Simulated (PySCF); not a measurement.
Gas-phase reaction: 4 SiF₂(OH)₂ + H₂ → 2 Si(OH)₄ + 2 SiHF + 3 F₂

Energies from PySCF, thermal terms from the rigid-rotor harmonic-oscillator model, ideal gas at 1 bar. † marks an energy on the PBE0/def2-TZVP geometry and frequencies; other levels use their own. 6-31G* has spherical d functions here. All species are closed-shell singlets. SiF₂(OH)₂, SiHF: computed as isolated molecules; such fragments, hydroxides, amides, oligomers or adducts are transient or little studied in the gas.

PBE/def2-TZVP† gives ΔH°(298 K) = 2729 kJ.

Q: What do ωB97M-V/def2-TZVP†, HF/6-31G*, PBE0/def2-TZVP give?

A: ωB97M-V/def2-TZVP†: 2879 kJ; HF/6-31G*: 2978 kJ; PBE0/def2-TZVP: 2866 kJ. For scale, ΔH°(298 K) is 2729 kJ at this level, 2879 kJ at ωB97M-V/def2-TZVP†, and runs from 2362 to 3081 kJ over the 20 levels computed.
